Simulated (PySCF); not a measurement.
Gas-phase reaction: InH₃ + 2 Br₂ ⇌ InBr + 3 HBr

Energies from PySCF, thermal terms from the rigid-rotor harmonic-oscillator model, ideal gas at 1 bar. † marks an energy on the PBE0/def2-TZVP geometry and frequencies. CCSD(T) freezes the core. All species are closed-shell singlets. In: scalar-relativistic def2 core potential, no spin-orbit coupling. Br: all electrons, no relativistic terms. InH₃: computed as isolated molecules; such fragments, hydroxides, amides, oligomers or adducts are transient or little studied in the gas. CCSD(T) isn't extrapolated to the basis-set limit.

CCSD(T)/def2-TZVPP† gives ΔH°(298 K) = -424 kJ.

**Question.** What do LDA/def2-TZVP†, ωB97X-V/def2-TZVP†, CCSD(T)/def2-SVP† give?

**Answer.** LDA/def2-TZVP†: -372 kJ; ωB97X-V/def2-TZVP†: -389 kJ; CCSD(T)/def2-SVP†: -446 kJ. For scale, ΔH°(298 K) is -424 kJ at this level, -393 kJ at ωB97M-V/def2-TZVP†, and runs from -455 to -356 kJ over the 18 levels computed.
